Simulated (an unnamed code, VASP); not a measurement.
# GeAu2 in two plane-wave programs

Aim: how closely do two programs agree when they are given the same cell, functional and k mesh? The cell is invented: other elements were put on sites of a known structure type. It may not be a known or stable phase. The cell comes out of the VASP series on this material, whose earlier steps may have relaxed, scaled or displaced it; both programs get it as it stands.

Method: plane waves, with VASP 6.6.1 beside it; relaxation of cell and atoms at revPBE with D4, in the unnamed code.

### 1. Set-up

It takes space group P-3m1 (No. 164, trigonal). Conventional cell: a = 3.091 Å, b = 3.091 Å, c = 6.344 Å, α = 90.00°, β = 90.00°, γ = 120.00°. Nearest to Ge lie 6 Au at 2.71 Å. Au has 3 Ge at 2.71 Å and 3 Au at 2.88 Å nearest. Farther neighbours are not listed.

As a file:

```xyz
3
Lattice="3.0909 0.0000 0.0000 -1.5454 2.6768 0.0000 0.0000 0.0000 6.3443" Properties=species:S:1:pos:R:3 pbc="T T T"
Ge    0.0000    0.0000    0.0000
Au    0.0000    1.7845    2.0406
Au    1.5454    0.8923    4.3037
```

### 2. VASP: relaxation of cell and atoms, revPBE with D4

The relaxed volume is the usual yardstick between codes: its relative difference is about their pressure difference at one cell divided by the bulk modulus.

Lines of VASP's logs that name or quote its potential files are left out.

Input file INCAR:

```
SYSTEM = GeAu2
PREC = Accurate
ENCUT = 410
EDIFF = 1E-06
NELM = 100
ISMEAR = -1
SIGMA = 0.05
LREAL = .FALSE.
ALGO = Normal
GGA = RE
IVDW = 13
LORBIT = 11
LWAVE = .FALSE.
LCHARG = .FALSE.
IBRION = 2
NSW = 60
ISIF = 3
EDIFFG = -0.01
```

Input file POSCAR:

```
GeAu2
1.0
    3.0908952756      0.0000000000      0.0000000000
   -1.5454476378      2.6767938295      0.0000000000
    0.0000000000      0.0000000000      6.3443455217
Ge Au
1 2
Direct
    0.0000000000      0.0000000000      0.0000000000
    0.3333333300      0.6666666700      0.3216473570
    0.6666666700      0.3333333300      0.6783526430
```

Input file KPOINTS:

```
Automatic mesh
0
Gamma
8 8 4
0 0 0
```

Potentials, in the order of the species: Ge_d and Au (PBE family, release 64).

Started as:

```
> mpirun -np 1 vasp_std
```

Numbers of over 12 decimals in the logs are rounded to 6 here.

The log of the run:

```text
[banner, memory and clock lines left out]
running    1 mpi-ranks, on    1 nodes
 distrk:  each k-point on    1 cores,    1 groups
 distr:  one band on    1 cores,    1 groups

 POSCAR found type information on POSCAR GeAu
 POSCAR found :  2 types and       3 ions
|                                                                             |
|               ----> ADVICE to this user running VASP <----                  |
|                                                                             |
|     You enforced a specific xc type in the INCAR file but a different       |
|     [... a line on the potential file left out ...]
|     I HOPE YOU KNOW WHAT YOU ARE DOING!                                     |
|                                                                             |

 LDA part: xc-table for (Slater+PW92), standard interpolation
 POSCAR, INCAR and KPOINTS ok, starting setup
 FFT: planning ... GRIDC
 FFT: planning ... GRID_SOFT
 FFT: planning ... GRID
 WAVECAR not read
 entering main loop
       N       E                     dE             d eps       ncg     rms          rms(c)
DAV:   1     0.262013505117E+03    0.26201E+03   -0.15951E+04  1818   0.310E+03
DAV:   2     0.159833938730E+02   -0.24603E+03   -0.23745E+03  1636   0.668E+02
DAV:   3    -0.967657726002E+01   -0.25660E+02   -0.25348E+02  1744   0.128E+02
DAV:   4    -0.103379059851E+02   -0.66133E+00   -0.66060E+00  1778   0.210E+01
DAV:   5    -0.103511667663E+02   -0.13261E-01   -0.13260E-01  1796   0.323E+00    0.114E+01
DAV:   6    -0.946982301922E+01    0.88134E+00   -0.37658E+00  1826   0.162E+01    0.849E+00
DAV:   7    -0.943232376076E+01    0.37499E-01   -0.28512E-01  1748   0.467E+00    0.472E+00
DAV:   8    -0.942167589697E+01    0.10648E-01   -0.48081E-02  2046   0.235E+00    0.349E-01
DAV:   9    -0.941975085733E+01    0.19250E-02   -0.13383E-02  2060   0.136E+00    0.118E-01
DAV:  10    -0.941968261698E+01    0.68240E-04   -0.10636E-03  1624   0.270E-01    0.322E-02
DAV:  11    -0.941969148260E+01   -0.88656E-05   -0.49587E-05  1966   0.550E-02    0.998E-03
DAV:  12    -0.941969315698E+01   -0.16744E-05   -0.22217E-06  1362   0.133E-02    0.308E-03
DAV:  13    -0.941969328310E+01   -0.12612E-06   -0.63382E-07   932   0.999E-03
   1 F= -.12221613E+02 E0= -.12217765E+02  d E =-.122216E+02
 curvature:   0.00 expect dE= 0.000E+00 dE for cont linesearch  0.000E+00
 trial: gam= 0.00000 g(F)=  0.726E-05 g(S)=  0.911E-04 ort = 0.000E+00 (trialstep = 0.100E+01)
 search vector abs. value=  0.984E-04
 bond charge predicted
       N       E                     dE             d eps       ncg     rms          rms(c)
DAV:   1    -0.942489828542E+01   -0.52051E-02   -0.24364E-02  1662   0.173E+00    0.207E-01
DAV:   2    -0.942396110041E+01    0.93719E-03   -0.23798E-03  1810   0.525E-01    0.934E-02
DAV:   3    -0.942384026536E+01    0.12084E-03   -0.18368E-04  2000   0.153E-01    0.568E-02
DAV:   4    -0.942379936309E+01    0.40902E-04   -0.46501E-05  2182   0.795E-02    0.148E-02
DAV:   5    -0.942379643040E+01    0.29327E-05   -0.31873E-06  1536   0.229E-02    0.418E-03
DAV:   6    -0.942379604802E+01    0.38238E-06   -0.51263E-07   866   0.793E-03
   2 F= -.12221633E+02 E0= -.12217808E+02  d E =-.196042E-04
 trial-energy change:   -0.000020  1 .order   -0.000034   -0.000098    0.000031
 step:   0.6037(harm=  0.7631)  dis= 0.00025  next Energy=   -12.221640 (dE=-0.265E-04)
 bond charge predicted
       N       E                     dE             d eps       ncg     rms          rms(c)
DAV:   1    -0.942235827109E+01    0.14382E-02   -0.38293E-03  1656   0.684E-01    0.819E-02
DAV:   2    -0.942221018844E+01    0.14808E-03   -0.37454E-04  1816   0.209E-01    0.370E-02
DAV:   3    -0.942219161457E+01    0.18574E-04   -0.28911E-05  2020   0.610E-02    0.224E-02
DAV:   4    -0.942218645238E+01    0.51622E-05   -0.69624E-06  1882   0.316E-02    0.580E-03
DAV:   5    -0.942218663238E+01   -0.18000E-06   -0.73636E-07   878   0.113E-02
   3 F= -.12221641E+02 E0= -.12217807E+02  d E =-.282557E-04
 curvature:  -0.21 expect dE=-0.625E-05 dE for cont linesearch -0.801E-06
 trial: gam= 0.10690 g(F)=  0.553E-05 g(S)=  0.244E-04 ort = 0.194E-04 (trialstep = 0.921E+00)
 search vector abs. value=  0.352E-04
 reached required accuracy - stopping structural energy minimisation
```

OUTCAR, selected parts (step 2):

```text
ion  position               nearest neighbor table
   1  0.000  0.000  0.000-   2 2.71   3 2.71   3 2.71   2 2.71   3 2.71   2 2.71
   2  0.333  0.667  0.322-   1 2.71   1 2.71   1 2.71   3 2.88   3 2.88   3 2.88
   3  0.667  0.333  0.678-   1 2.71   1 2.71   1 2.71   2 2.88   2 2.88   2 2.88

  LATTYP: Found a hexagonal cell.
 ALAT       =     3.0908952756
 C/A-ratio  =     2.0525915491

 Subroutine GETGRP returns: Found 12 space group operations
 (whereof 12 operations were pure point group operations)

The static configuration has the point symmetry D_3d.

 Found     35 irreducible k-points:

   k-points           NKPTS =     35   k-points in BZ     NKDIM =     35   number of bands    NBANDS=     22

   dimension x,y,z NGX =    20 NGY =   20 NGZ =   42
   dimension x,y,z NGXF=    40 NGYF=   40 NGZF=   84

   ENCUT  =  410.0 eV  30.13 Ry    5.49 a.u.   5.10  5.10 10.47*2*pi/ulx,y,z

   NELECT =      36.0000    total number of electrons

 k-points in reciprocal lattice and weights: Automatic mesh
   0.00000000  0.00000000  0.00000000       0.004
   0.12500000  0.00000000  0.00000000       0.023
   0.25000000  0.00000000  0.00000000       0.023
   0.37500000  0.00000000  0.00000000       0.023
   0.50000000  0.00000000  0.00000000       0.012
   0.12500000  0.12500000  0.00000000       0.023
   0.25000000  0.12500000  0.00000000       0.047
   0.37500000  0.12500000  0.00000000       0.047
   0.25000000  0.25000000  0.00000000       0.023
[...]
0.25000000  0.25000000  0.50000000       0.023
   0.37500000  0.25000000  0.50000000       0.023

 average (electrostatic) potential at core
       1 -70.9007       2 -65.1416       3 -65.1416

 E-fermi :   8.7157

 k-point     1 :       0.0000    0.0000    0.0000
  band No.  band energies     occupation
    ...
     14       4.5183      2.00000
     15       5.0152      2.00000
     16       5.0152      2.00000
     17       5.5420      2.00000
     18       5.5420      2.00000
     19      15.7460      0.00000
     20      15.7461      0.00000
     21      16.1978      0.00000
     22      16.2093      0.00000

 k-point     2 :       0.1250    0.0000    0.0000
  band No.  band energies     occupation
    ...
     14       4.5133      2.00000
     15       4.9655      2.00000
     16       5.0747      2.00000
     17       5.6101      2.00000
     18       6.0646      2.00000
     19      13.4836      0.00000
     20      14.9933      0.00000
     21      16.0272      0.00000
     22      16.6768      0.00000

 k-point     3 :       0.2500    0.0000    0.0000
  band No.  band energies     occupation
    ...
     14       4.8627      2.00000
     15       5.2187      2.00000
     16       5.5883      2.00000
     17       5.7042      2.00000
     18       6.8739      2.00000
     19      10.2963      0.00000
     20      13.6993      0.00000
     21      15.2653      0.00000
     22      17.4814      0.00000

  DFT-D4 for vdW energy calculation

  Edisp (eV):   -2.79945

  Total      -0.02445    -0.02445     0.01798    -0.00000     0.00000     0.00000
  in kB      -0.74555    -0.74555     0.54824    -0.00000     0.00000     0.00000
  external pressure =       -0.31 kB  Pullay stress =        0.00 kB

  energy-cutoff  :      410.00
  volume of cell :       52.54
      direct lattice vectors                 reciprocal lattice vectors
     3.091209817  0.000000000  0.000000000     0.323497937  0.186771621  0.000000000
    -1.545604909  2.677066231 -0.000000000     0.000000000  0.373543242  0.000000000
     0.000000000 -0.000000000  6.348891181     0.000000000  0.000000000  0.157507819

 POSITION                                       TOTAL-FORCE (eV/Angst)
 -----------------------------------------------------------------------------------
      0.00000      0.00000      0.00000        -0.000000      0.000000      0.000000
     -0.00000      1.78471      2.04236         0.000000     -0.000000      0.007569
      1.54560      0.89236      4.30653        -0.000000      0.000000     -0.007569
 -----------------------------------------------------------------------------------
    total drift:                                0.000000      0.000000      0.000000

  FREE ENERGIE OF THE ION-ELECTRON SYSTEM (eV)
  ---------------------------------------------------
  free  energy   TOTEN  =       -12.2216413873 eV

  energy  without entropy=      -12.2139731172  energy(sigma->0) =      -12.21780725

 reached required accuracy - stopping structural energy minimisation

 total charge
# of ion       s       p       d       tot
------------------------------------------
    1        1.217   0.973  10.058  12.248
    2        0.581   0.344   8.744   9.669
    3        0.581   0.344   8.744   9.669
--------------------------------------------------
tot          2.380   1.661  27.546  31.587

[... 3 further parts left out ...]
```

### 3. The unnamed code: relaxation of cell and atoms, revPBE with D4

The unnamed code runs on its default PAW (the set named soft_2) files.

The same cell, functional, mesh and smearing now go to the unnamed code, which takes its cutoff from its data sets.

Input file input.yaml:

```yaml
crystal:
  lattice:
    - [3.0908952756, 0.0, 0.0]
    - [-1.5454476378, 2.6767938295, 0.0]
    - [0.0, 0.0, 6.3443455217]
  atoms:
    - { symbol: Ge, position: [0.0, 0.0, 0.0] }
    - { symbol: Au, position: [0.33333333, 0.66666667, 0.321647357] }
    - { symbol: Au, position: [0.66666667, 0.33333333, 0.678352643] }
hamiltonian:
  xc: revpbe
  pseudopotentials: { kind: paw }
  dispersion: d4
kpoints:
  mp_grid: { grid: [8, 8, 4] }
scf:
  occupations: { method: fermi_dirac, width: 0.05 }
relax:
  f_tol: 0.01
  max_steps: 60
  cell: { stress_tol: 0.05 }
output:
  forces: true
  stress: true
  write_density: true
  write_potential: true
  elf: true
  volumetric_format: npy
```

Started as:

```
> dft run input.yaml --threads 4 --pin off --max-ram 9216MiB --backend cpu --events-out ev --progress --plain --runs-dir out
```

The log of the run:

```text
Engine: dft, aarch64-unknown-linux-gnu
Pseudopotentials: kind: paw
Pseudopotential: Ge, paw, valence charge 14, recommended cutoff 420 eV (normal), Ge.paw
Pseudopotential: Au, paw, valence charge 19, recommended cutoff 420 eV (normal), Au.paw
Functional definition: revPBE
  parameter kappa = 1.245
  parameter beta = 0.066725
  exchange = pbe_x(kappa = kappa, mu = beta*pi^2/3)
  correlation = pbe_c(beta = beta)
Crystal: 3 atoms, lattice volume = 52.491 Å³
Basis set: ecut = 420 eV, 1017 PW (Γ), exchange–correlation on 48×48×90 points (8 copies of the dense FFT grid, shifted against one another)
Bands: 32, of which v1, the nominal top of the filled ones, is band 26 counted from 1 (25 counted from 0)
Symmetry: 12 space group operations
Space group: P-3m1 (ITA 164), of the structure as read, at distance tolerance 3.7e-5 Å
k-points: 35 of 256
Non-local potential: Ge, projectors of the file, l = 0: 2, l = 1: 2, l = 2: 3, l = 3: 1
Non-local potential: Au, projectors of the file, l = 0: 3, l = 1: 2, l = 2: 2, l = 3: 1
PAW form: soft (Blöchl's): semilocal exchange-correlation on the pseudo side does not see the compensation charge
PAW frozen core: Ge, regenerated for the run's functional, and the local potential with it (the file was generated under x = pbe(κ = 0.804, μ = 0.219515), c = pbe(β = 0.066725))
PAW frozen core: Au, regenerated for the run's functional, and the local potential with it (the file was generated under x = pbe(κ = 0.804, μ = 0.219515), c = pbe(β = 0.066725))
PAW one-centre angular grid: Ge, 590 points (default); XC on 64 Gauss nodes
PAW one-centre angular grid: Au, 590 points (default); XC on 64 Gauss nodes
Initial density: superposition of atomic densities (neutral atoms: chi_scale 0, normalization atom), corrected by the library's trained network
Initial wavefunctions: pseudopotential atomic-orbital guess
Functional: x = revpbe(κ = 1.245, μ = 0.219515), c = pbe(β = 0.066725)
SCF iter   1: F=—  HF=-30620.397692 eV  |F-HF|=—  |Δ(HF+E_count)|=         —  Δρ=4.03e-3  dr2=8.83e-3  ethr=1.77e-3  ⟨swp⟩=6.2  Hψ=4197  notcnv=0  defer=8
preconditioner: auto → Resta (q_TF=auto, 2.724 Å⁻¹)  ε∞=4.8  [insulator: Δε(μ)=0.169 eV  Ē_g=15.874 eV  σ=0.050 eV  W_gap=0.66  n_scr=22 (ndim 8)  ℏωp=30.8 eV  f_vac=0.000  D(μ)=0.93/eV (n_scr^D=2)  ε∞_Penn≈4.8]
SCF iter   2: F=—  HF=-30620.396744 eV  |F-HF|=—  |Δ(HF+E_count)|=   9.49e-4  Δρ=1.57e-3  dr2=1.35e-3  ethr=1.70e-5  ⟨swp⟩=2.2  Hψ=1849  notcnv=0  defer=11
SCF iter   3: F=—  HF=-30620.396665 eV  |F-HF|=—  |Δ(HF+E_count)|=   7.82e-5  Δρ=5.70e-4  dr2=1.13e-4  ethr=2.59e-6  ⟨swp⟩=2.0  Hψ=1410  notcnv=0  defer=11
SCF iter   4: F=—  HF=-30620.396689 eV  |F-HF|=—  |Δ(HF+E_count)|=   2.35e-5  Δρ=1.54e-4  dr2=9.05e-6  ethr=2.17e-7  ⟨swp⟩=2.3  Hψ=1821  notcnv=0  defer=11
SCF iter   5: F=—  HF=-30620.396695 eV  |F-HF|=—  |Δ(HF+E_count)|=   5.89e-6  Δρ=5.80e-5  dr2=2.01e-6  ethr=1.74e-8  ⟨swp⟩=2.1  Hψ=1683  notcnv=0  defer=11
SCF iter   6: F=—  HF=-30620.396695 eV  |F-HF|=—  |Δ(HF+E_count)|=   3.00e-8  Δρ=2.51e-5  dr2=1.88e-7  ethr=3.87e-9  ⟨swp⟩=2.1  Hψ=1684  notcnv=0  defer=11
SCF iter   7: F=-30620.396695 eV  HF=-30620.396695 eV  |F-HF|=7.46e-10  |Δ(HF+E_count)|=   1.45e-7  Δρ=4.02e-6  dr2=1.01e-8  ethr=1.92e-10  ⟨swp⟩=7.4  Hψ=6233  notcnv=0
SCF 1 converged in 7 iterations: F = -30620.396695 eV  dr2 = 1.01e-8
  greatest PAW one-centre occupation: 1.000 electrons in one spin orbital (limit 2), on the Au atom at site 2 (counted from 0), in its partial waves of l = 0
relax step   1: F+E_penalty+E_count = -30620.39669480 eV  Δ(F+E_penalty+E_count) = +0.000e0 eV  max|allowed force component| = 7.140e-3 eV/Å  Δτ_max = 0.0000 Å  P = +0.281 GPa  Ω = 52.491 Å³  (7 SCF iters, dr2 threshold 1.00e-7 eV, accepted)
[...]
relax step   2: F+E_penalty+E_count = -30620.39642120 eV  Δ(F+E_penalty+E_count) = +2.736e-4 eV  max|allowed force component| = 3.245e-2 eV/Å  Δτ_max = 0.0031 Å  P = -0.401 GPa  Ω = 52.774 Å³  energy of the carried Pulay correction = -9.028e-5 eV  (5 SCF iters, dr2 threshold 3.00e-7 eV, rejected (line search))
[...]
relax step   3: F+E_penalty+E_count = -30620.39677757 eV  Δ(F+E_penalty+E_count) = -8.276e-5 eV  max|allowed force component| = 4.135e-3 eV/Å  Δτ_max = 0.0008 Å  P = +0.022 GPa  Ω = 52.593 Å³  energy of the carried Pulay correction = -3.336e-5 eV  (7 SCF iters, accepted)
[...]
relax step   4: F+E_penalty+E_count = -30620.39678229 eV  Δ(F+E_penalty+E_count) = -4.721e-6 eV  max|allowed force component| = 1.491e-3 eV/Å  Δτ_max = 0.0003 Å  P = +0.005 GPa  Ω = 52.597 Å³  energy of the carried Pulay correction = -3.508e-5 eV  (3 SCF iters, dr2 threshold 1.08e-8 eV, accepted)
[...]
relax step   5: F+E_penalty+E_count = -30620.39682875 eV  Δ(F+E_penalty+E_count) = -4.647e-5 eV  max|allowed force component| = 1.492e-3 eV/Å  Δτ_max = 0.0000 Å  P = +0.004 GPa  Ω = 52.597 Å³  stress off target by 3.70e-2 GPa  SCF on the basis re-selected at this cell (its energy is not comparable with the rows above)  (5 SCF iters)
basis re-selected at this cell: Δ(F+E_penalty+E_count) = -4.647e-5 eV, ΔP = -0.001 GPa vs the last step (what re-selecting the basis moved, of the pressure what is left beyond the Pulay correction that the steps carried, after the strain that the cell walked since its last selection, with what the two solves' SCF thresholds leave and, on support functions, any second-order correction that the steps lacked; it is no m [...]
SCF converged after 5 iterations
Free energy (F): -30620.396829 eV
Harris-Foulkes:  -30620.396829 eV  (|F-HF|=1.09e-11)
Internal energy: -30620.389181 eV  (E = F + TS)
E sigma→0 (E₀):  -30620.393005 eV
Entropy (-TS):   -0.007647 eV (-2.549 meV/atom)
Fermi energy:    17.485409 eV
--- Per-component energies (eV) ---
  E_band       = -564.760295
  E_kinetic    = 1321.416189
  E_local      = -5709.851394  (includes V_loc(G=0)·N_el)
  E_nonlocal   = 562.588410
  E_hartree    = 2453.322133
  E_xc         = -532.892740
  E_vxc        = -616.033833  (∫ρ·V_xc dr)
  E_paw        = -21454.699017  (= ΣΔE_a)
  E_vpaw       = -1029.527303  (= ΣTr[D̂ρ^β])
  E_aug_tail   = 0.003195  (compensation charges beyond the density's cutoff)
  E_ewald      = -7257.280196
  E_disp       = -2.796863  (pairwise vdW)
  E_core_change = -0.198899  (= ΣΔE_core)
  E_smearing   = -0.007647  (= −TS)
  E_closure    = 0.000000  (closes the sum)
  Σ components = -30620.396829   (vs F -30620.396829, Δ=0.00e0)
--- Forces (eV/Å), atoms counted from 1 ---
  atom   1  Ge    -0.00000000     0.00000000     0.00000000
  atom   2  Au     0.00000000    -0.00000000     0.00149197
  atom   3  Au    -0.00000000     0.00000000    -0.00149197
  max |Σ_I F_I| component: 1.39e-17 eV/Å
--- Stress (GPa, compression-positive) ---
       -0.011832      -0.000000       0.000000
       -0.000000      -0.011832      -0.000000
        0.000000      -0.000000       0.037039
  P = ⅓ Tr σ = 0.0045 GPa (0.045 kbar)
--- Band table (eV; the first three rows and the last of 35) ---
  k-point 0: bands = [... 22 lower, 13.7899, 13.7899, 14.3213, 14.3213, 24.5091, 24.5091, 24.9513, 24.9623, ... 2 higher]
  k-point 1: bands = [... 22 lower, 13.8068, 14.3533, 14.3533, 14.3679, 21.5475, 24.3917, 24.3917, 28.0739, ... 2 higher]
  k-point 2: bands = [... 22 lower, 13.8240, 14.3845, 14.3845, 15.7731, 19.5484, 24.2814, 24.2814, 28.2538, ... 2 higher]
  k-point 34: bands = [... 22 lower, 14.2676, 15.6129, 15.8076, 17.1596, 17.8837, 18.3770, 20.5066, 24.4266, ... 2 higher]
--- Relaxed structure (4 steps of the walk, 3 accepted, 1 SCFs on fresh bases) ---
  F+E_penalty+E_count = -30620.39682875 eV   max|allowed force component| = 1.492e-3 eV/Å   (the final SCF, on the basis selected at the relaxed cell)
  cell:  # Å, volume = 52.5971 Å³
    - [3.091933, 0, 3.8469188726765546e-19]
    - [-1.545967, 2.677693, -1.9234594363382737e-19]
    - [7.896153167363141e-19, 0, 6.352883]
  atoms:
    - { symbol: Ge, position: [0, 0, 0] }
    - { symbol: Au, position: [0.333333, 0.666667, 0.321571] }
    - { symbol: Au, position: [0.666667, 0.333333, 0.678429] }
```

Run time: 4.7 s. Hardware: 4 threads of Arm Neoverse V2, shared host; peak memory 0.4 GiB; 16 s of CPU time.

### 4. Comparison

Known differences besides the PAW data sets themselves: both relaxations stop at a tolerance, which leaves soft axes loose, and VASP keeps its plane-wave basis; the data sets hold 52 valence electrons in the unnamed code (default PAW (the set named soft_2) files) and 36 in VASP; the cutoff is 420 eV in the unnamed code and 410 eV in VASP; the unnamed code makes its cores anew for this functional, VASP keeps those of its PBE data sets; VASP leaves aspherical gradient terms in its spheres out (LASPH is not set), the unnamed code keeps them; the unnamed code adds a Pulay correction to the stress that steers its cell, VASP none. Total energies have different zeros and are not compared.

The two programs side by side:

```tsv
quantity	unnamed code	VASP	difference
volume (Å³)	52.60	52.54	+0.11 %
edge a after relaxation, in the typed setting (Å)	3.092	3.091	+0.02 %
edge c after relaxation, in the typed setting (Å)	6.353	6.349	+0.06 %
```

The walks stopped with 0.00 GPa left in the unnamed code and -0.03 GPa in VASP; each walk ends within a tolerance, so the volume difference is uncertain by about these residues over the bulk modulus, most in soft cells.

### 5. Results

- difference in volume (relaxation of cell and atoms, revPBE with D4): 0.11 %

The difference in volume is 0.11 % (relaxation of cell and atoms, revPBE with D4), within the 1.2 % picked in this series as the mark of a large difference, as far as the stopping tolerances let one tell. Differences of this kind measure data sets and numerical settings, not the functional's error against experiment.

[Lines on the potential files, build, host, timing and source positions are cut from VASP's logs without a mark.]

[Logs are printed without paths, hosts, clocks, repeated set-up lines and the standing remarks that a program may print on its own settings, such as how far it seeks lower states.]

[Hosts, paths, dates, database ids (printed as entryN), source tags and the programs' standing remarks are cut or masked in the printed files.]
